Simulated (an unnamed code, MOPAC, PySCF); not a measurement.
Potential energy curve for SiH, doublet.

Levels: UKS-PBE0 = unrestricted PBE0/cc-pVDZ in the unnamed code; UKS-B3LYP/6-311+G** = unrestricted B3LYP/6-311+G**, spherical d run with PySCF; CASSCF(5,5)/cc-pVDZ (unnamed code); MRCISD+Q = FIC MRCISD+Q on CASSCF(5,5)/cc-pVDZ, frozen core (unnamed code); PM3, unrestricted, heats of formation (MOPAC).

Energies are in eV, each relative to the lowest point of its own curve near equilibrium.

| R / Å | UKS-PBE0 | UKS-B3LYP/6-311+G** | CASSCF(5,5) | MRCISD+Q | PM3 |
|---|---|---|---|---|---|
| 1.15 | 2.110 | 2.005 | 2.132 | 2.065 | 0.595 |
| 1.23 | 1.177 | 1.089 | 1.193 | 1.138 | 0.386 |
| 1.28 | 0.770 | 0.698 | 0.785 | 0.738 | 0.274 |
| 1.38 | 0.257 | 0.217 | 0.269 | 0.239 | 0.094 |
| 1.46 | 0.061 | 0.044 | 0.068 | 0.053 | 0.012 |
| 1.48 | 0.034 | 0.023 | 0.040 | 0.029 | 0.002 |
| 1.53 | 0.000 | 0.000 | 0.003 | 0.000 | 0.000 |
| 1.57 | 0.001 | 0.009 | 0.000 | 0.005 | 0.022 |
| 1.63 | 0.042 | 0.058 | 0.033 | 0.050 | 0.096 |
| 1.69 | 0.118 | 0.140 | 0.101 | 0.129 | 0.215 |
| 1.79 | 0.304 | 0.331 | 0.267 | 0.315 | 0.492 |
| 1.93 | 0.637 | 0.663 | 0.563 | 0.638 | 0.954 |
| 2.11 | 1.120 | 1.131 | 0.979 | 1.084 | 1.490 |
| 2.31 | 1.660 | 1.645 | 1.422 | 1.551 | 1.914 |
| 2.51 | 2.134 | 2.105 | 1.805 | 1.947 | 2.219 |
| 2.73 | 2.492 | 2.483 | 2.135 | 2.280 | — |
| 3.05 | 2.779 | 2.819 | 2.442 | 2.586 | — |
| 3.43 | 2.928 | 3.024 | 2.610 | 2.754 | — |
| 3.81 | 2.983 | 3.121 | 2.673 | 2.817 | — |
| 4.13 | 3.002 | 3.159 | 2.694 | 2.839 | — |
| 4.63 | 3.014 | 3.184 | 2.702 | 2.871 | — |
| 5.37 | 3.018 | 3.194 | — | — | — |
| 6.08 | 3.018 | 3.196 | — | — | — |

At the longest distance, 6.08 Å, UKS-B3LYP/6-311+G** lies highest above its minimum (3.196 eV) and UKS-PBE0 lowest (3.018 eV).

Dashes: no converged value, or the column stops at the first point that the program doubted or that broke a chosen test of continuity, which isn't proof of a fault.

The unrestricted determinant behind UKS-PBE0, UKS-B3LYP/6-311+G** is spin-contaminated at 2.51 to 6.08 Å (<S²> up to 1.8, against 0.75 for a pure doublet).
